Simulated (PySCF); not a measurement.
Gas-phase reaction: SnH3Cl + 2 SnCl3 ⇌ 3 SnHCl + 2 Cl2

Method: PySCF energies plus ideal-gas RRHO corrections (1 bar). † marks an energy on the PBE0/def2-TZVP geometry and frequencies; other levels use their own. MP2 and CCSD(T) freeze the core. Open shells (unrestricted): SnCl3 (multiplicity 2); the rest are closed-shell singlets. Sn: scalar-relativistic def2 core potential, no spin-orbit coupling. SnH3Cl, SnCl3, SnHCl: computed as isolated molecules; such fragments, hydroxides, amides, oligomers or adducts are transient or little studied in the gas. MP2 isn't extrapolated to the basis-set limit. CCSD(T) isn't extrapolated to the basis-set limit.

```tsv
level	ΔH°(298 K), kJ
BLYP/def2-TZVP†	(withheld)
CCSD(T)/def2-SVP†	638
HF/def2-TZVP†	673
M06-2X/def2-TZVP†	671
MP2/def2-TZVPP†	(withheld)
PBE/def2-SVP	(withheld)
PBE/def2-TZVP†	(withheld)
PBE0/def2-SVP†	649
PBE0/def2-TZVP	615
```

Problem. Complete the blanks.

Solution. 
- BLYP/def2-TZVP†, ΔH°(298 K), kJ: 514
- MP2/def2-TZVPP†, ΔH°(298 K), kJ: 635
- PBE/def2-SVP, ΔH°(298 K), kJ: 614
- PBE/def2-TZVP†, ΔH°(298 K), kJ: 573
